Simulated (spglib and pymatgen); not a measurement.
Space group Pnma (No. 62); a = 10.6234 Å, b = 2.8951 Å, c = 4.5571 Å, α = 90.00°, β = 90.00°, γ = 90.00°

```csv
atom,site,symmetry,x,y,z
Mn,4c,.m.,0.3604,0.2500,0.0561
H,4c,.m.,0.1064,0.2500,0.1021
O,4c,.m.,0.1879,0.2500,0.8043
O,4c,.m.,0.0703,0.2500,0.3069
```

Q: List the spots of the zero-order Laue zone for the beam along [001].

A: one of each Friedel pair, out to 0.83 1/Å (kinematic intensities, thin crystal, no double diffraction; above 0.5 % of the strongest):

```json
[
 {"hkl": "200", "g (1/Å)": "0.188", "d (Å)": "5.312", "I (%)": "7.3"},
 {"hkl": "400", "g (1/Å)": "0.377", "d (Å)": "2.656", "I (%)": "100"},
 {"hkl": "210", "g (1/Å)": "0.393", "d (Å)": "2.542", "I (%)": "8.0"},
 {"hkl": "2 -1 0", "g (1/Å)": "0.393", "d (Å)": "2.542", "I (%)": "8.0"},
 {"hkl": "410", "g (1/Å)": "0.511", "d (Å)": "1.957", "I (%)": "7.5"},
 {"hkl": "4 -1 0", "g (1/Å)": "0.511", "d (Å)": "1.957", "I (%)": "7.5"},
 {"hkl": "600", "g (1/Å)": "0.565", "d (Å)": "1.771", "I (%)": "6.2"},
 {"hkl": "610", "g (1/Å)": "0.662", "d (Å)": "1.510", "I (%)": "49"},
 {"hkl": "6 -1 0", "g (1/Å)": "0.662", "d (Å)": "1.510", "I (%)": "49"},
 {"hkl": "020", "g (1/Å)": "0.691", "d (Å)": "1.448", "I (%)": "99"},
 {"hkl": "220", "g (1/Å)": "0.716", "d (Å)": "1.397", "I (%)": "1.0"},
 {"hkl": "2 -2 0", "g (1/Å)": "0.716", "d (Å)": "1.397", "I (%)": "1.0"},
 {"hkl": "420", "g (1/Å)": "0.787", "d (Å)": "1.271", "I (%)": "23"},
 {"hkl": "4 -2 0", "g (1/Å)": "0.787", "d (Å)": "1.271", "I (%)": "23"},
 {"hkl": "810", "g (1/Å)": "0.828", "d (Å)": "1.207", "I (%)": "14"},
 {"hkl": "8 -1 0", "g (1/Å)": "0.828", "d (Å)": "1.207", "I (%)": "14"}
]
```

Coordinates from mp-626270 of the Materials Project (computed, not measured). Worked out with spglib and pymatgen to 0.01 Å.
